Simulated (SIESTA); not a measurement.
Input and output of a self-consistent single point for BeS (F-43m, 2 atoms in the cell) (SIESTA).

Method: GGA PBEsol, numerical atomic orbitals DZP, PseudoDojo PBEsol standard norm-conserving potentials (rewritten from UPF to PSML) (SIESTA).

```xyz
2
Lattice="0.0000 2.3959 2.3959 2.3959 0.0000 2.3959 2.3959 2.3959 0.0000" Properties=species:S:1:pos:R:3 pbc="T T T"
Be     0.0000     0.0000     0.0000
S      3.5939     3.5939     3.5939
```

Reference input (self-consistent single point, DFT, GGA PBE, numerical atomic orbitals DZP, PseudoDojo PBE standard norm-conserving potentials (rewritten from UPF to PSML)): XC.functional = GGA; XC.authors = PBE; potentials = PseudoDojo PBE standard; PAO.BasisSize = DZP; PAO.EnergyShift = 0.01 Ry; MeshCutoff = 300 Ry; kgrid.MonkhorstPack = 8 8 8; OccupationFunction = FD; ElectronicTemperature = 10 K; PAO.Polarization.NonPerturbative = true; MaxSCFIterations = 150; SCF.Mixer.Method = Broyden. This run's input differs from it in these lines:

```diff
@@ -1,2 +1,2 @@
-# files in the folder: Be.psml S.psml (PseudoDojo PBE standard)
+# files in the folder: Be.psml S.psml (PseudoDojo PBEsol standard)
 SystemName  BeS
@@ -23,3 +23,3 @@
 XC.functional                GGA
-XC.authors                   PBE
+XC.authors                   PBEsol
 PAO.BasisSize                DZP
```

Output, abridged:

```
        iscf     Eharris(eV)        E_KS(eV)     FreeEng(eV)     dDmax    Ef(eV) dHmax(eV)
   scf:    1     -671.014874     -678.453798     -678.453798  0.962505 -7.847248  5.080859
   scf:    2     -678.852793     -678.669114     -678.669114  0.156850 -7.022988  3.106209
   scf:    3     -678.807670     -678.753017     -678.753017  0.162141 -5.987634  0.816470
   scf:    4     -678.761983     -678.757877     -678.757877  0.049585 -5.547174  0.070212
   scf:    5     -678.758202     -678.758077     -678.758077  0.004070 -5.512995  0.004928
   scf:    6     -678.758078     -678.758078     -678.758078  0.000226 -5.514514  0.000803
   scf:    7     -678.758078     -678.758078     -678.758078  0.000039 -5.514385  0.000618
SCF Convergence by DM+H criterion
max |DM_out - DM_in|         :     0.0000385248
max |H_out - H_in|      (eV) :     0.0006175493
SCF cycle converged after 7 iterations

Using DM_out to compute the final energy and forces

siesta: E_KS(eV) =             -678.7581

siesta: E_KS - E_eggbox =      -678.7581

siesta: Atomic forces (eV/Ang):
     1   -0.001178   -0.001178   -0.001178
     2    0.001035    0.001035    0.001035
   Tot   -0.000143   -0.000143   -0.000143
   Max    0.001178
   Res    0.001108    sqrt( Sum f_i^2 / 3N )
   Max    0.001178    constrained

Stress tensor Voigt[x,y,z,yz,xz,xy] (kbar):      -15.82      -15.82      -15.82       -1.04       -1.04       -1.04
(Free)E + p*V (eV/cell)     -678.4865
Target enthalpy (eV/cell)     -678.7581

siesta: Program's energy decomposition (eV):
siesta: FreeEng =      -678.758078

   [... lines left out ...]
siesta: Cell volume =         27.508061 Ang**3
siesta:          15.81581133         15.58428113  kBar
   [... lines left out ...]
               3s      3s      3py     3pz     3px     3py     3pz     3px
               3dxy    3dyz    3dz2    3dxz    3dx2-y2
   2  6.114   1.405   0.181   1.268   1.268   1.268   0.178   0.178   0.178
              0.055   0.055   0.013   0.055   0.013

mulliken: Qtot =       10.000

Mulliken Atomic Populations:
Atom #   charge [q] valence [e]  Species
     1     0.114454    3.885546  Be
     2    -0.114454    6.114454  S
 Total    -0.000000
```

The run converged in 7 iterations. Against the reference run the pressure goes from 3.78 to 1.58 GPa, the largest force hardly changes (0.000 to 0.002 eV/Å) and the gap on the mesh goes from 2.937 to 2.800 eV.

The starting cell comes from a database of computed structures (which also holds hypothetical and non-ambient phases and stackings), without a prior relaxation at this level. Its lattice was rescaled by a random factor within 2.5 % of one. Values carry the incompleteness of an atom-centred basis.
